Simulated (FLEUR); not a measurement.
## How the functional moves the magnetism of 1 ML Fe on Ag(001), 3 substrate layers

One start of 1 ML Fe on Ag(001), 3 substrate layers is run at each set of the functional.

Calculated with FLEUR MaX-R8.1; several functionals; all-electron FLAPW film, Dirac cores, scalar-relativistic bands.

## 1. Set-up

The cell holds 4 atoms: 3 Ag and 1 Fe. Cell: a = 2.889 Å, b = 2.889 Å, c = 19.858 Å, α = 90.0°, β = 90.0°, γ = 90.0°. Pseudomorphic film on a typed substrate lattice, hard-sphere layer spacings, unrelaxed. Vacuum lies along c.

Structure file:

```cif
data_structure
_symmetry_space_group_name_H-M 'P 1'
_symmetry_Int_Tables_number 1
_cell_length_a 2.8889
_cell_length_b 2.8889
_cell_length_c 19.8578
_cell_angle_alpha 90.000
_cell_angle_beta 90.000
_cell_angle_gamma 90.000
_cell_volume 165.73
loop_
_atom_site_label
_atom_site_type_symbol
_atom_site_fract_x
_atom_site_fract_y
_atom_site_fract_z
_atom_site_occupancy
Ag1 Ag 0.00000 0.00000 0.35251 1
Ag2 Ag 0.50000 0.50000 0.45537 1
Ag3 Ag 0.00000 0.00000 0.55824 1
Fe4 Fe 0.50000 0.50000 0.64749 1
```

## 2. Set 1 (LDA (VWN)), start ferro +

Each set takes another functional on the same cell and mesh.

inpgen writes inp.xml from crystal.txt; cutoffs, mixing, functional, smearing and local orbitals are then set in the file. The k list default-1 (kpts.xml, not shown) is a Γ-centred 10×10×1 mesh; where the ranks do not divide the number of points, some are split in two of half the weight.

inp.xml reads:

```
<?xml version="1.0" encoding="UTF-8" standalone="no"?>
<fleurInput fleurInputVersion="0.39">
   <comment>
      FeAg3
   </comment>
   <calculationSetup>
      <cutoffs Kmax="3.6" Gmax="10.8" GmaxXC="10.8" numbands="0"/>
      <scfLoop itmax="120" minDistance="0.00002" maxIterBroyd="15" imix="Anderson" alpha="0.03" precondParam="0.0" spinf="2.0" sdNocoIR="T"/>
      <coreElectrons ctail="T" frcor="F" kcrel="0" coretail_lmax="0"/>
      <xcFunctional name="vwn" relativisticCorrections="F"/>
      <magnetism jspins="2"/>
      <soc l_soc="F" theta="0.0" phi="0.0" spav="F"/>
      <expertModes spex="0" secvar="F"/>
      <geometryOptimization l_f="F" forcealpha="1.0" forcemix="BFGS" epsdisp="0.00001" epsforce="0.00001"/>
      <ldaU l_linMix="F" mixParam="0.05" spinf="1.0"/>
   </calculationSetup>
   <cell>
      <bzIntegration valenceElectrons="67.0" mode="hist" fermiSmearingEnergy="0.00110248">
         <kPointListSelection listName="default-1"/>
         <xi:include xmlns:xi="http://www.w3.org/2001/XInclude" href="kpts.xml"> </xi:include>
      </bzIntegration>
      <xi:include xmlns:xi="http://www.w3.org/2001/XInclude" href="sym.xml"> </xi:include>
      <filmLattice scale="1.0" dVac="16.73" dTilda="19.23">
         <bravaisMatrixFilm>
            <row-1>    5.4592014554650712     0.0000000000000000</row-1>
            <row-2>    0.0000000000000000     5.4592014554650712</row-2>
         </bravaisMatrixFilm>
         <vacuumEnergyParameters vacuum="1" spinUp="-.25" spinDown="-.25"/>
         <vacuumEnergyParameters vacuum="2" spinUp="-.25" spinDown="-.25"/>
      </filmLattice>
   </cell>
   <atomSpecies>
      <species name="Silver (Ag)" element="Ag" atomicNumber="47">
         <mtSphere radius="2.43" gridPoints="803" logIncrement="0.016"/>
         <atomicCutoffs lmax="10" lnonsphr="8"/>
         <electronConfig flipSpins="F">
            <coreConfig>(1s1/2) (2s1/2) (2p1/2) (2p3/2) (3s1/2) (3p1/2) (3p3/2) (4s1/2) (3d3/2) (3d5/2)</coreConfig>
            <valenceConfig>(4p1/2) (4p3/2) (5s1/2) (4d3/2) (4d5/2)</valenceConfig>
            <stateOccupation state="(5s1/2)" spinUp="0.500000" spinDown="0.500000"/>
         </electronConfig>
         <energyParameters s="5" p="5" d="4" f="4"/>
         <lo type="SCLO" l="1" n="4" eDeriv="0"/>
      </species>
      <species name="Iron (Fe) 2.801" element="Fe" atomicNumber="26">
         <mtSphere radius="2.43" gridPoints="803" logIncrement="0.015"/>
         <atomicCutoffs lmax="10" lnonsphr="8"/>
         <electronConfig flipSpins="F">
            <coreConfig>(1s1/2) (2s1/2) (2p1/2) (2p3/2)</coreConfig>
            <valenceConfig>(3s1/2) (3p1/2) (3p3/2) (4s1/2) (3d3/2) (3d5/2)</valenceConfig>
            <stateOccupation state="(3d3/2)" spinUp="1.4005" spinDown="0.9995"/>
            <stateOccupation state="(3d5/2)" spinUp="3.0" spinDown="0.6"/>
         </electronConfig>
         <energyParameters s="4" p="4" d="3" f="4"/>
         <lo type="SCLO" l="0" n="3" eDeriv="0"/>
         <lo type="SCLO" l="1" n="3" eDeriv="0"/>
      </species>
   </atomSpecies>
   <atomGroups>
      <atomGroup species="Silver (Ag)">
         <filmPos label="                   1">.0000000000 .0000000000 -5.5348414437</filmPos>
         <force calculate="T" relaxXYZ="TTT"/>
      </atomGroup>
      <atomGroup species="Silver (Ag)">
         <filmPos label="                   2">1.000/2.000 1.000/2.000 -1.6746297088</filmPos>
         <force calculate="T" relaxXYZ="TTT"/>
      </atomGroup>
      <atomGroup species="Silver (Ag)">
         <filmPos label="                   3">.0000000000 .0000000000 2.1856195520</filmPos>
         <force calculate="T" relaxXYZ="TTT"/>
      </atomGroup>
      <atomGroup species="Iron (Fe) 2.801">
         <filmPos label="                   4">1.000/2.000 1.000/2.000 5.5348414437</filmPos>
         <force calculate="T" relaxXYZ="TTT"/>
      </atomGroup>
   </atomGroups>
   <output dos="F" band="F" slice="F">
      <bandDOS minEnergy="-.5*Htr" maxEnergy="0.5*Htr" sigma="0.015" storeEVData="T"/>
      <plotting iplot="0" polar="F">
         <plot TwoD="T" vec1="  1.0  0.0  0.0" vec2="  0.0  1.0  0.0" vec3="  0.0  0.0  1.0" zero="  0.0  0.0 -0.5" file="plot"/>
      </plotting>
      <moessbauerParams electricFieldGradient="F" isomerShift="F" coreHyperfine="F" valenceHyperfine="F"/>
   </output>
</fleurInput>
```

crystal.txt reads:

```
FeAg3
&input film=T cartesian=F /
2.88888500000  0.00000000000  0.00000000000
0.00000000000  2.88888500000  0.00000000000
0.00000000000  0.00000000000  1.00000000000
1.8897261246
1.0 1.0 1.0

4
47 0.00000000000  0.00000000000  -5.53484144371
47 0.50000000000  0.50000000000  -1.67462970878
47 0.00000000000  0.00000000000  2.18561955202
26 0.50000000000  0.50000000000  5.53484144371 : 2.801

&kpt div1=10 div2=10 div3=1 gamma=T /
```

On the command line:

```sh
> OMP_NUM_THREADS=1 inpgen -f crystal.txt > inpgen.log  # inp.xml is then edited as shown
> OMP_NUM_THREADS=1 mpirun -n 4 fleur_MPI > fleur.log
```

The log of the run:

```text
Welcome to FLEUR        (www.flapw.de)
      MaX-Release 8.1          (www.max-centre.eu)

 ========== k-point set info ==========
 Selected k-point list: default-1
 k-point list type: mesh
 0 x 0 x 0
 Number of k points: 24

 ------------Calculation Setup---------------------------
 Number of MPI-tasks      :            4
 Number of PE/node        :            4
 Number of OMP-threads    :            1
 k-points in parallel     :            4
 pe's per k-point         :            1
 No of k-point loops      :            6
 Eigenvalue solver        :       lapack
 Number of basis functions:          488
 Approximate size of matrices (H+S) per k-point:         0.007 GB
 --------------------------------------------------------
 Iteration:     1   Distance:      46.26262795 me/bohr^3
 Iteration:     2   Distance:      26.28032587 me/bohr^3
 Iteration:     3   Distance:      11.15042751 me/bohr^3
 Iteration:     4   Distance:      10.44268813 me/bohr^3
 Iteration:     5   Distance:       6.14867238 me/bohr^3
 Iteration:     6   Distance:       7.38517158 me/bohr^3
 Iteration:     7   Distance:       4.62634764 me/bohr^3
 Iteration:     8   Distance:       3.48620374 me/bohr^3
 Iteration:     9   Distance:       2.35920009 me/bohr^3
 Iteration:    10   Distance:       2.76626292 me/bohr^3
[... 21 iterations left out ...]
 Iteration:    32   Distance:       0.00098105 me/bohr^3
 Iteration:    33   Distance:       0.00051308 me/bohr^3
 Iteration:    34   Distance:       0.00034405 me/bohr^3
 Iteration:    35   Distance:       0.00022031 me/bohr^3
 Iteration:    36   Distance:       0.00016946 me/bohr^3
 Iteration:    37   Distance:       0.00010800 me/bohr^3
 Iteration:    38   Distance:       0.00005152 me/bohr^3
 Iteration:    39   Distance:       0.00003473 me/bohr^3
 Iteration:    40   Distance:       0.00003390 me/bohr^3
 Iteration:    41   Distance:       0.00000553 me/bohr^3

 ********************************************************************
 Run finished successfully
 Stop message:
   all done
 ********************************************************************

--- out.xml (last complete iteration) ---
<iteration numberForCurrentRun="   41" overallNumber="   41">
         [... left out ...]
         <bandgap value="0.0018218400" units="eV"/>
         <sumValenceSingleParticleEnergies value="-71.2583000246" units="Htr"/>
         <FermiEnergy value="-0.1618896920" units="Htr"/>
         <valenceDensity>
            <mtCharges spin="1">
               <mtCharge atomType="1" total="7.7620180" s="0.1817355" p="3.0674626" d="4.5059162" f="0.0053065"/>
               <mtCharge atomType="2" total="7.7842440" s="0.1760276" p="3.1096376" d="4.4880062" f="0.0082046"/>
               <mtCharge atomType="3" total="7.8209898" s="0.1905118" p="3.1277814" d="4.4896447" f="0.0101326"/>
               <mtCharge atomType="4" total="8.8905347" s="1.2049441" p="3.1096760" d="4.5667695" f="0.0067341"/>
            </mtCharges>
            <mtCharges spin="2">
               <mtCharge atomType="1" total="7.7705325" s="0.1838678" p="3.0712194" d="4.5084604" f="0.0053831"/>
               <mtCharge atomType="2" total="7.7970752" s="0.1796740" p="3.1155666" d="4.4910952" f="0.0083729"/>
               <mtCharge atomType="3" total="7.8126225" s="0.2103790" p="3.1493576" d="4.4413647" f="0.0092176"/>
               <mtCharge atomType="4" total="5.8932802" s="1.1820882" p="3.1070441" d="1.5956140" f="0.0063029"/>
            </mtCharges>
            <spinDependentCharge spin="1" total="34.9810996" interstitial="2.6257653" mtSpheres="32.2577865" vacuum1="0.0518362" vacuum2="0.0457117"/>
            <spinDependentCharge spin="2" total="32.0189006" interstitial="2.6488080" mtSpheres="29.2735104" vacuum1="0.0460613" vacuum2="0.0505209"/>
            <totalCharge value="67.0000002470"/>
         </valenceDensity>
         [... left out ...]
         <magneticMomentsInMTSpheres units="muBohr">
            <globalMagMoment atomType="1" vec="0.00000   0.00000  -0.00851"/>
            <localMagMoment atomType="1" vec="0.00000   0.00000  -0.00851"/>
            <globalMagMoment atomType="2" vec="0.00000   0.00000  -0.01283"/>
            <localMagMoment atomType="2" vec="0.00000   0.00000  -0.01283"/>
            <globalMagMoment atomType="3" vec="0.00000   0.00000   0.00837"/>
            <localMagMoment atomType="3" vec="0.00000   0.00000   0.00837"/>
            <globalMagMoment atomType="4" vec="0.00000   0.00000   2.99725"/>
            <localMagMoment atomType="4" vec="0.00000   0.00000   2.99725"/>
         </magneticMomentsInMTSpheres>
         [... left out ...]
         <totalEnergy value="   -17207.8595238821" units="Htr">
            <sumOfEigenvalues value="   -10346.1342250004">
               <coreElectrons value="-10274.8759249758"/>
               <valenceElectrons value="-71.2583000246"/>
            </sumOfEigenvalues>
            <densityCoulombPotentialIntegral value="-27659.1121308444"/>
            <densityEffectivePotentialIntegral value="-28305.0588543419"/>
            <chargeDenXCDenIntegral value="-487.2729849206"/>
            <FockExchangeEnergyValence value="0.0000000000"/>
            <FockExchangeEnergyCore value="0.0000000000"/>
         [... left out ...]
            <tkbTimesEntropy value="0.0004887908"/>
            <freeEnergy value="-17207.8600126729"/>
            <extrapolationTo0K value="-17207.8597682775"/>
         </totalEnergy>
         <densityConvergence units="me/bohr^3">
            <chargeDensity spin="1" distance="0.0000021278"/>
            <chargeDensity spin="2" distance="0.0000050057"/>
            <overallChargeDensity distance="0.0000055267"/>
            <spinDensity distance="0.0000053502"/>
         </densityConvergence>
      </iteration>
```

Run time: 2.2 min. Hardware: 4 MPI ranks of Arm Neoverse V1, shared host; peak memory 0.41 GiB; 8.8 min of CPU time.

Spin moment in the muffin-tin sphere by atom:

| atom | spin moment in the muffin-tin sphere (μB) |
| --- | --- |
| Ag1 | -0.01 |
| Ag2 | -0.01 |
| Ag3 | 0.01 |
| Fe4 | 3.00 |

Read from the output:

```yaml
free_energy: -468249.7253 eV
program_s_band_gap_on_this_mesh_in_a_metal_only_a_level_spacing: 0.001822 eV
magnetization: 2.962 μB
final_state: ferromagnetic
```

After 41 cycles the largest moment stands at 3.00 μB.

## 3. Set 2 (PBE), start ferro +

inp.xml, as its differences from that of step 2:

```diff
@@ -9,3 +9,3 @@
       <coreElectrons ctail="T" frcor="F" kcrel="0" coretail_lmax="0"/>
-      <xcFunctional name="vwn" relativisticCorrections="F"/>
+      <xcFunctional name="pbe" relativisticCorrections="F"/>
       <magnetism jspins="2"/>
```

crystal.txt is that of step 2.

The log of the run:

```text
[banner, memory and clock lines left out]
Welcome to FLEUR        (www.flapw.de)
      MaX-Release 8.1          (www.max-centre.eu)

 ========== k-point set info ==========
 Selected k-point list: default-1
 k-point list type: mesh
 0 x 0 x 0
 Number of k points: 24

 [... set-up left out ...]
 Iteration:     1   Distance:      44.58987323 me/bohr^3
 Iteration:     2   Distance:      23.15060489 me/bohr^3
 Iteration:     3   Distance:      10.26960168 me/bohr^3
 Iteration:     4   Distance:       9.77124518 me/bohr^3
 Iteration:     5   Distance:       6.20894279 me/bohr^3
 Iteration:     6   Distance:       7.57330356 me/bohr^3
 Iteration:     7   Distance:       4.85211767 me/bohr^3
 Iteration:     8   Distance:       4.42532912 me/bohr^3
[... lines left out ...]
[... 23 iterations left out ...]
[... lines left out ...]
 Iteration:    38   Distance:       0.00023704 me/bohr^3
 Iteration:    39   Distance:       0.00009520 me/bohr^3
 Iteration:    40   Distance:       0.00006341 me/bohr^3
 Iteration:    41   Distance:       0.00004950 me/bohr^3
 Iteration:    42   Distance:       0.00003516 me/bohr^3
 Iteration:    43   Distance:       0.00000516 me/bohr^3

 ********************************************************************
 Run finished successfully
 Stop message:
   all done
 ********************************************************************

--- out.xml (last complete iteration) ---
<iteration numberForCurrentRun="   43" overallNumber="   43">
         [... left out ...]
         <bandgap value="0.0108757864" units="eV"/>
         <sumValenceSingleParticleEnergies value="-70.9893106568" units="Htr"/>
         <FermiEnergy value="-0.1525259957" units="Htr"/>
         [... left out ...]
         <magneticMomentsInMTSpheres units="muBohr">
            <globalMagMoment atomType="1" vec="0.00000   0.00000  -0.00765"/>
            <globalMagMoment atomType="2" vec="0.00000   0.00000  -0.01309"/>
            <globalMagMoment atomType="3" vec="0.00000   0.00000   0.00390"/>
            <globalMagMoment atomType="4" vec="0.00000   0.00000   3.05170"/>
         </magneticMomentsInMTSpheres>
         [... left out ...]
         <totalEnergy value="   -17224.6334912537" units="Htr">
            <sumOfEigenvalues value="   -10355.6664877949">
               <coreElectrons value="-10284.6771771382"/>
               <valenceElectrons value="-70.9893106568"/>
            </sumOfEigenvalues>
         [... left out ...]
            <freeEnergy value="-17224.6339157773"/>
            <extrapolationTo0K value="-17224.6337035155"/>
         </totalEnergy>
         <densityConvergence units="me/bohr^3">
            <chargeDensity spin="1" distance="0.0000017389"/>
            <chargeDensity spin="2" distance="0.0000047317"/>
            <overallChargeDensity distance="0.0000051642"/>
            <spinDensity distance="0.0000049148"/>
         </densityConvergence>
      </iteration>
```

The job ended after 2.6 min (4 MPI ranks; peak memory 0.43 GiB; 11 min of CPU time).

Spin moment in the muffin-tin sphere by atom:

| atom | spin moment in the muffin-tin sphere (μB) |
| --- | --- |
| Ag1 | -0.01 |
| Ag2 | -0.01 |
| Ag3 | 0.00 |
| Fe4 | 3.05 |

This step gave:

```
free energy                                                       : -468706.1664 eV
program's band gap on this mesh (in a metal only a level spacing) : 0.01088 eV
magnetization                                                     : 2.960 μB
final state                                                       : ferromagnetic
```

The largest moment moves by +0.05 μB from set 1, at 1.2 times its CPU time.

## 4. Set 3 (PBEsol), start ferro +

inp.xml, as its differences from that of step 3:

```diff
@@ -9,3 +9,3 @@
       <coreElectrons ctail="T" frcor="F" kcrel="0" coretail_lmax="0"/>
-      <xcFunctional name="pbe" relativisticCorrections="F"/>
+      <xcFunctional name="PBEs" relativisticCorrections="F"/>
       <magnetism jspins="2"/>
```

crystal.txt is that of step 3.

The log of the run:

```text
[banner, memory and clock lines left out]
Welcome to FLEUR        (www.flapw.de)
      MaX-Release 8.1          (www.max-centre.eu)

 ========== k-point set info ==========
 Selected k-point list: default-1
 k-point list type: mesh
 0 x 0 x 0
 Number of k points: 24

 [... set-up left out ...]
 Iteration:     1   Distance:      43.81987220 me/bohr^3
 Iteration:     2   Distance:      23.11681140 me/bohr^3
 Iteration:     3   Distance:      10.66666122 me/bohr^3
 Iteration:     4   Distance:      10.09503219 me/bohr^3
 Iteration:     5   Distance:       5.87191898 me/bohr^3
[...]
<sumOfEigenvalues value="   -10350.6496752259">
               <coreElectrons value="-10279.6718411889"/>
               <valenceElectrons value="-70.9778340370"/>
            </sumOfEigenvalues>
         [... left out ...]
            <freeEnergy value="-17215.9225888058"/>
            <extrapolationTo0K value="-17215.9223596681"/>
         </totalEnergy>
         <densityConvergence units="me/bohr^3">
            <chargeDensity spin="1" distance="0.0000024832"/>
            <chargeDensity spin="2" distance="0.0000063113"/>
            <overallChargeDensity distance="0.0000072978"/>
            <spinDensity distance="0.0000062242"/>
         </densityConvergence>
      </iteration>
```

Wall time 2.6 min (4 MPI ranks); peak memory 0.43 GiB.

Read from the output:

```yaml
free_energy: -468469.1191 eV
program_s_band_gap_on_this_mesh_in_a_metal_only_a_level_spacing: 6.21e-5 eV
magnetization: 2.962 μB
final_state: ferromagnetic
largest_moment: 3.053 μB
```

The largest moment is that of set 2, at 0.99 times its CPU time.

## 5. Set 4 (revPBE), start ferro +

inp.xml, as its differences from that of step 4:

```diff
@@ -9,3 +9,3 @@
       <coreElectrons ctail="T" frcor="F" kcrel="0" coretail_lmax="0"/>
-      <xcFunctional name="PBEs" relativisticCorrections="F"/>
+      <xcFunctional name="rpbe" relativisticCorrections="F"/>
       <magnetism jspins="2"/>
```

crystal.txt is that of step 4.

The log of the run:

```text
[banner, memory and clock lines left out]
Welcome to FLEUR        (www.flapw.de)
      MaX-Release 8.1          (www.max-centre.eu)

 ========== k-point set info ==========
 Selected k-point list: default-1
 k-point list type: mesh
 0 x 0 x 0
 Number of k points: 24

 [... set-up left out ...]
 Iteration:     1   Distance:      42.17119519 me/bohr^3
 Iteration:     2   Distance:      20.29727205 me/bohr^3
 Iteration:     3   Distance:      10.11990606 me/bohr^3
 Iteration:     4   Distance:       9.62358526 me/bohr^3
 Iteration:     5   Distance:       6.26007720 me/bohr^3
[...]
<sumOfEigenvalues value="   -10355.2245419088">
               <coreElectrons value="-10284.4698653951"/>
               <valenceElectrons value="-70.7546765137"/>
            </sumOfEigenvalues>
         [... left out ...]
            <freeEnergy value="-17225.3929488525"/>
            <extrapolationTo0K value="-17225.3927335095"/>
         </totalEnergy>
         <densityConvergence units="me/bohr^3">
            <chargeDensity spin="1" distance="0.0000031143"/>
            <chargeDensity spin="2" distance="0.0000103680"/>
            <overallChargeDensity distance="0.0000108620"/>
            <spinDensity distance="0.0000107892"/>
         </densityConvergence>
      </iteration>
```

The job ended after 2.6 min (4 MPI ranks; peak memory 0.44 GiB).

Read from the output:

- free energy: -468726.8208 eV
- program's band gap on this mesh (in a metal only a level spacing): 0.001130 eV
- magnetization: 2.958 μB
- final state: ferromagnetic
- largest moment: 3.068 μB

The largest moment moves by +0.02 μB from set 3, at 1.0 times its CPU time.

(Continued in part 2 of 2.)

[Logs and program files are shortened in this print: banners, set-up blocks, solver, clock and traceback lines can be left out without a mark of their own.]

[Logs are printed without paths, hosts, clocks, repeated set-up lines and the standing remarks that a program may print on its own settings, such as how far it seeks lower states.]

[Hosts, paths, dates, database ids (printed as entryN), source tags and the programs' standing remarks are cut or masked in the printed files.]

[Where a cell is said to come from a database of computed structures, the database is the Materials Project.]
